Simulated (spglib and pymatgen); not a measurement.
**FeB$_{2}$ in Pnma**

Space group Pnma (No. 62); a = 4.8204 Å, b = 4.8080 Å, c = 3.7418 Å, α = 90.00°, β = 90.00°, γ = 90.00°

| atom | site | symmetry | x | y | z |
|---|---|---|---|---|---|
| Fe | 4c | .m. | 0.0196 | 0.2500 | 0.8760 |
| B | 8d | 1 | 0.1609 | 0.0693 | 0.3934 |

Question: What layers does a cut along (100) meet, and what is the surface unit cell?

Answer: Surface mesh 3.742 Å × 4.808 Å, angle 90.0°, area 17.99 Å². The stacking repeats (up to a lateral shift) every 4.820 Å. Layers (atoms within 0.1 Å grouped), per mesh:

```json
[
 {"layer": "1", "height (Å)": "0.00", "atoms": "B2", "gap to next (Å)": "0.68"},
 {"layer": "2", "height (Å)": "0.68", "atoms": "Fe", "gap to next (Å)": "0.19"},
 {"layer": "3", "height (Å)": "0.87", "atoms": "Fe", "gap to next (Å)": "0.68"},
 {"layer": "4", "height (Å)": "1.55", "atoms": "B2", "gap to next (Å)": "0.86"},
 {"layer": "5", "height (Å)": "2.41", "atoms": "B2", "gap to next (Å)": "0.68"},
 {"layer": "6", "height (Å)": "3.09", "atoms": "Fe", "gap to next (Å)": "0.19"},
 {"layer": "7", "height (Å)": "3.28", "atoms": "Fe", "gap to next (Å)": "0.68"},
 {"layer": "8", "height (Å)": "3.96", "atoms": "B2", "gap to next (Å)": "0.86"}
]
```

Structure: Materials Project mp-1101938, relaxed with DFT. (spglib and pymatgen; tolerance 0.01 Å.)
